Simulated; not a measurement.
Starting geometry of a relaxation: [C6H18SbSi2]+, multiplicity 3.

```xyz
27

C     -1.9175     1.4045     0.5866
Si    -2.1608    -0.4256     0.0264
C     -3.3934    -0.5594    -1.4423
C     -2.5310    -1.6183     1.4508
Sb     0.0931    -1.4393    -1.0933
Si     2.1982     0.0838    -0.2669
C      3.4261    -0.2563    -1.6527
C      2.6733    -0.6741     1.3971
C      1.7318     1.9310    -0.1559
H     -2.8605     1.8016     0.9807
H     -1.1604     1.4608     1.4232
H     -1.5678     2.0539    -0.1998
H     -3.5964    -1.6032    -1.6667
H     -3.0164    -0.0976    -2.3544
H     -4.3713    -0.0966    -1.1901
H     -1.7905    -1.5209     2.2760
H     -3.5313    -1.3508     1.8769
H     -2.5400    -2.6323     1.1516
H      3.0748     0.2071    -2.5981
H      3.5717    -1.3536    -1.8645
H      4.4008     0.1777    -1.4679
H      2.8724    -1.7133     1.2982
H      3.5901    -0.2180     1.7736
H      1.8894    -0.5131     2.1334
H      1.2343     2.2859    -1.0632
H      2.6294     2.5060    -0.0393
H      1.0519     2.1597     0.6808
```
Charge +1, spin multiplicity 3.

What does the optimisation end at, by PBE0/def2-SVP with def2 ECPs, unrestricted?

After 14 energy evaluations the energy has fallen by 14.0 kcal/mol and the intended bonds are there. The end point (C1): very flat minimum (lowest mode 4i cm⁻¹; its symmetry is not resolved).

Final geometry:
Bonds (Å): C1–Si2 1.868, C1–H10 1.105, C1–H11 1.100, C1–H12 1.100, Si2–C3 1.864, Si2–C4 1.865, Si2–Sb5 2.668, C3–H13 1.100, C3–H14 1.100, C3–H15 1.104, C4–H16 1.100, C4–H17 1.104, C4–H18 1.100, Sb5–Si6 2.668, Si6–C7 1.864, Si6–C8 1.866, Si6–C9 1.867, C7–H19 1.100, C7–H20 1.100, C7–H21 1.104, C8–H22 1.100, C8–H23 1.104, C8–H24 1.100, C9–H25 1.100, C9–H26 1.105, C9–H27 1.100; angles (°): Si2–C1–H10 107.5, Si2–C1–H11 112.5, Si2–C1–H12 112.4, H10–C1–H11 107.4, H10–C1–H12 107.5, H11–C1–H12 109.2, C1–Si2–C3 114.3, C1–Si2–C4 114.2, C1–Si2–Sb5 104.0, C3–Si2–C4 114.1, C3–Si2–Sb5 103.9, C4–Si2–Sb5 104.7, Si2–C3–H13 112.2, Si2–C3–H14 112.4, Si2–C3–H15 107.9, H13–C3–H14 108.9, H13–C3–H15 107.5, H14–C3–H15 107.7, Si2–C4–H16 112.5, Si2–C4–H17 107.8, Si2–C4–H18 112.2, H16–C4–H17 107.6, H16–C4–H18 108.9, H17–C4–H18 107.6, Si2–Sb5–Si6 139.8, Sb5–Si6–C7 103.7, Sb5–Si6–C8 104.8, Sb5–Si6–C9 104.2, C7–Si6–C8 114.1, C7–Si6–C9 114.3, C8–Si6–C9 114.1, Si6–C7–H19 112.3, Si6–C7–H20 112.2, Si6–C7–H21 107.9, H19–C7–H20 109.0, H19–C7–H21 107.6, H20–C7–H21 107.6, Si6–C8–H22 112.2, Si6–C8–H23 107.7, Si6–C8–H24 112.5 (the first ones only).

No other multiplicity that converged ends lower. At the end point <S²> = 2.01. Spin–orbit coupling is left out, which matters for heavy atoms. Bonds are judged by distance (1.2 times the sum of covalent radii, 1.32 for bridging hydrogen, 1.5 where pieces are held stiffly; atoms across a flat four-ring of two O, N, S or halogen bridges, and doubly bridged s-block atoms, are not joined).
